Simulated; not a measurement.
## A self-consistent single point of Ta3W (Fm-3m, 4 atoms in the cell) with the unnamed code

Level of theory: LDA (PW92), PAW files made with PBE (plane waves; the unnamed code).

Input:

Input for the unnamed code:
```yaml
crystal:
  lattice:
    - [0.000000, 3.250839, 3.250839]
    - [3.250839, 0.000000, 3.250839]
    - [3.250839, 3.250839, 0.000000]
  atoms:
    - { symbol: Ta, position: [0.250000, 0.250000, 0.250000] }
    - { symbol: Ta, position: [0.750000, 0.750000, 0.750000] }
    - { symbol: Ta, position: [0.500000, 0.500000, 0.500000] }
    - { symbol: W, position: [0.000000, 0.000000, 0.000000] }
basis:
  ecutwfc: 420.0
kpoints:
  mp_grid: { grid: [9, 9, 9] }
hamiltonian:
  xc: lda
  pseudopotentials: { paw: { folder: ./paw }, kind: paw }
scf:
  occupations: { method: gaussian, width: 0.1 }
output:
  forces: true
  eigenvalues: true
  stress: true
```

Log, with long lists cut:

```
WARN dft: RAYON_NUM_THREADS=1 ignored (pool sized by the plan → 1); use --threads N
Pseudopotentials: kind: paw
Pseudopotential: Ta, paw, valence charge 13
Pseudopotential: W, paw, valence charge 14
Crystal: 4 atoms, lattice volume = 68.709 Å³
Basis set: ecut = 420 eV, 1363 PW (Γ)
Bands: 32, of which v1, the nominal top of the filled ones, is band 27 counted from 1 (26 counted from 0)
Symmetry: 48 space group operations
Space group: Fm-3m (ITA 225), of the structure as read, at distance tolerance 4.1e-5 Å
k-points: 35 of 729
PAW frozen core: Ta, regenerated for the run's functional, and the local potential with it
PAW frozen core: W, regenerated for the run's functional, and the local potential with it
Initial density: superposition of atomic densities (chi_scale 0.1, normalization cell, long waves kept (reshape's long-wave potential 0.00 eV rms))
Initial wavefunctions: pseudopotential atomic-orbital guess
Eigensolver: davidson
Functional: x = slater, c = lda
SCF iter   1: F=—  HF=-39184.162863 eV  |F-HF|=—  |Δ(HF+E_count)|=         —  Δρ=1.03e-1  dr2=1.80e1  ethr=3.10e-3  ⟨swp⟩=4.2  Hψ=3801  notcnv=0
all-band conjugate gradients solve this SCF's bands
preconditioner: auto → Kerker (q_TF=auto, 2.613 Å⁻¹)
SCF iter   2: F=—  HF=-39181.101150 eV  |F-HF|=—  |Δ(HF+E_count)|=    3.06e0  Δρ=2.72e-2  dr2=4.89e-1  ethr=3.10e-3  ⟨swp⟩=3.0  Hψ=2529  notcnv=0  defer=27
SCF iter   3: F=—  HF=-39180.970039 eV  |F-HF|=—  |Δ(HF+E_count)|=   1.31e-1  Δρ=1.38e-2  dr2=1.15e-1  ethr=9.22e-4  ⟨swp⟩=2.0  Hψ=1515  notcnv=0  defer=27
SCF iter   4: F=—  HF=-39180.936174 eV  |F-HF|=—  |Δ(HF+E_count)|=   3.39e-2  Δρ=3.93e-3  dr2=1.57e-2  ethr=2.17e-4  ⟨swp⟩=2.0  Hψ=1590  notcnv=0  defer=27
SCF iter   5: F=—  HF=-39180.933044 eV  |F-HF|=—  |Δ(HF+E_count)|=   3.13e-3  Δρ=7.89e-4  dr2=5.43e-4  ethr=2.96e-5  ⟨swp⟩=2.0  Hψ=1373  notcnv=0  defer=27
SCF iter   6: F=—  HF=-39180.932996 eV  |F-HF|=—  |Δ(HF+E_count)|=   4.83e-5  Δρ=2.93e-4  dr2=1.43e-4  ethr=1.03e-6  ⟨swp⟩=2.0  Hψ=1436  notcnv=0  defer=27
SCF iter   7: F=—  HF=-39180.932975 eV  |F-HF|=—  |Δ(HF+E_count)|=   2.10e-5  Δρ=2.30e-5  dr2=6.39e-7  ethr=2.69e-7  ⟨swp⟩=2.0  Hψ=1355  notcnv=0  defer=27
SCF iter   8: F=—  HF=-39180.932976 eV  |F-HF|=—  |Δ(HF+E_count)|=   5.70e-7  Δρ=4.04e-6  dr2=6.14e-9  ethr=1.89e-10  ⟨swp⟩=8.3  Hψ=4772  notcnv=0
SCF iter   9: F=-39180.932975 eV  HF=-39180.932976 eV  |F-HF|=6.18e-10  |Δ(HF+E_count)|=  2.18e-11  Δρ=1.13e-6  dr2=8.98e-10  ethr=1.16e-11  ⟨swp⟩=2.0  Hψ=2613  notcnv=0
SCF 1 converged in 9 iterations: F = -39180.932975 eV  dr2 = 8.98e-10
SCF converged after 9 iterations
Free energy (F): -39180.932975 eV
Harris-Foulkes:  -39180.932976 eV  (|F-HF|=6.18e-10)
Internal energy: -39180.911344 eV  (E = F + TS)
E sigma→0 (E₀):  -39180.922160 eV
Entropy (-TS):   -0.021632 eV (-5.408 meV/atom)
Fermi energy:    19.227706 eV
--- Per-component energies (eV) ---
  E_band       = -403.002530
  E_kinetic    = 1605.979484
  E_local      = -2188.575596  (includes V_loc(G=0)·N_el)
  E_nonlocal   = -37.047770
  E_hartree    = 820.898669
  E_xc         = -1222.354169
  E_vxc        = -934.893532  (∫ρ·V_xc dr)
  E_paw        = -32497.659621  (= ΣΔE_a)
  E_vpaw       = -490.263528  (= ΣTr[D̂ρ^β])
  E_aug_tail   = 0.000450  (compensation charges beyond the density's cutoff)
  E_ewald      = -5663.213032
  E_core_change = 1.060241  (= ΣΔE_core)
  E_smearing   = -0.021632  (= −TS)
  E_closure    = 0.000000  (closes the sum)
  Σ components = -39180.932975   (vs F -39180.932975, Δ=0.00e0)
--- Forces (eV/Å), atoms counted from 1 ---
  atom   1  Ta     0.00000000     0.00000000     0.00000000
   [... zero for the other atoms too ...]
  max |Σ_I F_I| component: 4.63e-18 eV/Å
--- Stress (GPa, compression-positive) ---
       -7.295502       0.000000       0.000000
        0.000000      -7.295502      -0.000000
        0.000000      -0.000000      -7.295502
  P = ⅓ Tr σ = -7.2955 GPa (-72.955 kbar)
  The stress holds the Pulay correction. Without it, at fixed plane waves, as pw.x and ABINIT print it: P = -7.3203 GPa
--- Band table (eV; the first three rows and the last of 35) ---
  k-point 0: bands = ["-53.9132", "-47.7667", "-47.6720", "-47.5845", "-18.1520", "-18.1520", "-18.1520", "-14.5109", "-14.5109", "-14.5109", "-14.3505", "-14.3505", "-14.3505", "-13.8160", "-13.8160", "-13.8160", "11.0708", "15.0167", "15.0167", [...]
  k-point 1: bands = ["-53.9131", "-47.7624", "-47.6729", "-47.5880", "-18.1530", "-18.1530", "-18.1521", "-14.5515", "-14.5353", "-14.5353", "-14.3245", "-14.3245", "-14.2774", "-13.8500", "-13.8159", "-13.8159", "11.2863", "15.1594", "15.1594", [...]
  k-point 2: bands = ["-53.9130", "-47.7506", "-47.6755", "-47.5977", "-18.1555", "-18.1555", "-18.1521", "-14.5796", "-14.5796", "-14.5767", "-14.2762", "-14.2762", "-14.1940", "-13.9120", "-13.8157", "-13.8157", "11.8981", "15.5694", "15.5694", [...]
  k-point 34: bands = ["-53.9126", "-47.6915", "-47.6857", "-47.6482", "-18.1713", "-18.1595", "-18.1527", "-14.7765", "-14.5840", "-14.5204", "-14.3241", "-14.1189", "-14.1104", "-13.9033", "-13.8535", "-13.8001", "14.7759", "15.0407", "15.0823", [...]
```

The run converged in 9 iterations.

The starting cell comes from a database of computed structures (which also holds hypothetical and non-ambient phases and stackings), without a prior relaxation at this level. Its lattice was rescaled by up to half a per cent. Spin-orbit coupling is off. Spin polarisation is off. With a pressure of about -7 GPa the cell is away from its equilibrium volume at this level. The unnamed code's pressure includes its estimate of the finite-basis (Pulay) stress.
